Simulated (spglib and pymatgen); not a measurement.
Space group P-4m2 (No. 115); a = b = 4.185 Å, c = 10.281 Å, α = β = γ = 90.00°

```json
[
 {"atom": "Nd", "site": "2g", "symmetry": "2mm.", "x": "0.0000", "y": "0.5000", "z": "0.2567"},
 {"atom": "Ga", "site": "2g", "symmetry": "2mm.", "x": "0.5000", "y": "0.0000", "z": "0.1368"},
 {"atom": "Ga", "site": "2g", "symmetry": "2mm.", "x": "0.5000", "y": "0.0000", "z": "0.3798"},
 {"atom": "Ga", "site": "1b", "symmetry": "-4m2", "x": "0.5000", "y": "0.5000", "z": "0.0000"},
 {"atom": "Cu", "site": "1d", "symmetry": "-4m2", "x": "0.0000", "y": "0.0000", "z": "0.5000"},
 {"atom": "Cu", "site": "1a", "symmetry": "-4m2", "x": "0.0000", "y": "0.0000", "z": "0.0000"},
 {"atom": "Cu", "site": "1c", "symmetry": "-4m2", "x": "0.5000", "y": "0.5000", "z": "0.5000"}
]
```

Task: Generate every atomic position in the conventional cell.

Result: 10 atoms, in fractional coordinates:

| atom | x | y | z |
|---|---|---|---|
| Nd | 0.0000 | 0.5000 | 0.2567 |
| Nd | 0.5000 | 0.0000 | 0.7433 |
| Ga | 0.0000 | 0.5000 | 0.8632 |
| Ga | 0.5000 | 0.0000 | 0.1368 |
| Ga | 0.0000 | 0.5000 | 0.6202 |
| Ga | 0.5000 | 0.0000 | 0.3798 |
| Ga | 0.5000 | 0.5000 | 0.0000 |
| Cu | 0.0000 | 0.0000 | 0.5000 |
| Cu | 0.0000 | 0.0000 | 0.0000 |
| Cu | 0.5000 | 0.5000 | 0.5000 |

Structure: Materials Project mp-1220403, relaxed with DFT. Worked out with spglib and pymatgen to 0.01 Å.
